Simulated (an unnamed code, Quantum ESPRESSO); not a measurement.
# Where does added charge sit? 11 sheets against an electrode

A charged slab and an electrode form a capacitor. How far does its effective gap ε₀/C fall short of the distance from the top atoms?

**Method.** Quantum ESPRESSO 7.5, ESM with bc3: vacuum below, a metal electrode at the cell's upper end. Ions are fixed where the unnamed code (PAW) or pw.x relaxed them, under PBE, with D3(BJ) for stacks. Runs without a † are unpolarised. C comes from the runs at the smallest and the largest positive charge, about 1.5 and 6×10¹³ e per cm² of the starting cell (electrons removed).

What came out:

| system | level | top atoms to electrode (Å) | C (µF/cm²) | ε₀/C (Å) | shortfall (Å) | shift of the far face's level (eV) | PBE gap of the neutral sheet, from the relaxation run (eV) |
| --- | --- | --- | --- | --- | --- | --- | --- |
| H-GaN-H chair, 1 layer | PBEsol, GBRV ultrasoft | 6.95 | 1.26 | 7.04 | −0.09 | +0.10 | 2.98 |
| H-CC-Cl chair, 1 layer | PBE, GBRV ultrasoft | 5.01 | 1.71 | 5.17 | −0.16 | +0.12 | 0.50 |
| H-SiC-F chair, 1 layer | PBE, GBRV ultrasoft | 5.93 | 1.44 | 6.14 | −0.21 | +0.10 | 2.69 |
| H-SiC-H chair, 1 layer | PBE, GBRV ultrasoft | 5.97 | 1.43 | 6.21 | −0.24 | +0.17 | 3.78 |
| H-SiSi-Cl chair, 1 layer | LDA, GBRV ultrasoft | 5.99 | 1.40 | 6.31 | −0.32 | +0.14 | 1.83 |
| F-SiC-H chair, 1 layer | PBEsol, GBRV ultrasoft | 5.05 | 1.64 | 5.41 | −0.36 | +0.14 | 3.53 |
| H-SiSi-F chair, 1 layer | PBE, GBRV ultrasoft | 5.00 | 1.65 | 5.37 | −0.36 | +0.17 | 1.64 |
| H-GaAs-Cl chair, 1 layer | PBE, GBRV ultrasoft | 6.00 | 1.39 | 6.37 | −0.36 | +0.13 | 1.21 |
| F-SiC-F chair, 1 layer | PBE, GBRV ultrasoft | 5.01 | 1.64 | 5.38 | −0.37 | +0.08 | 1.95 |
| H-GeGe-H chair, 1 layer | PBE, GBRV ultrasoft | 4.99 | 1.64 | 5.39 | −0.40 | +0.24 | 1.01 |
| H-GaAs-H chair, 1 layer | PBE, GBRV ultrasoft | 5.98 | 1.38 | 6.39 | −0.41 | +0.20 | 1.67 |

**Reading.** The shortfall runs from −0.09 Å (H-GaN-H chair, 1 layer) to −0.41 Å (H-GaAs-H chair, 1 layer). On 1 of 11 the far face's level moves by under 0.08 eV; in a sheet this can come from band filling and the drop across the sheet cancelling. 11 shortfalls are clearly negative: the added holes sit below the top atoms, or the sheet's own states take much of the voltage. On 10 the far level rises by over 0.08 eV as electrons leave, the Fermi level sinking through the slab's own states; that quantum capacitance in series shortens the shortfall. By hand, for the first row: C = (0.0527 − 0.0132) e / (8.993 Å² × 5.593 V) × 1602 = 1.26 µF/cm², and 8.854/1.26 = 7.04 Å.

**Limits.** C was taken on the side of removed electrons; at zero charge the shortfall can differ. Many sheets are model structures, and meshes resolve small carrier pockets only roughly. Rows were grouped by the size of the shortfall, and levels differ between them. Of 226 systems run, those whose charged runs converged are listed in this or a sister table.

Wall times in the study that this comes from, which may hold more runs than are used here (4 atoms), on shared hosts:

| program | run | level | formula | k-mesh | cutoff | hardware | runs | wall time |
| --- | --- | --- | --- | --- | --- | --- | --- | --- |
| unnamed code | cell relaxation | PBE | various | 12×12×1 | 420 eV | 2 threads of Arm Neoverse V2 | 5 | 9 to 19 s each |
| unnamed code | cell relaxation | PBE | various | 12×12×1 | 420 eV | 4 threads of Arm Neoverse V2 | 6 | 8.6 to 15 s each |
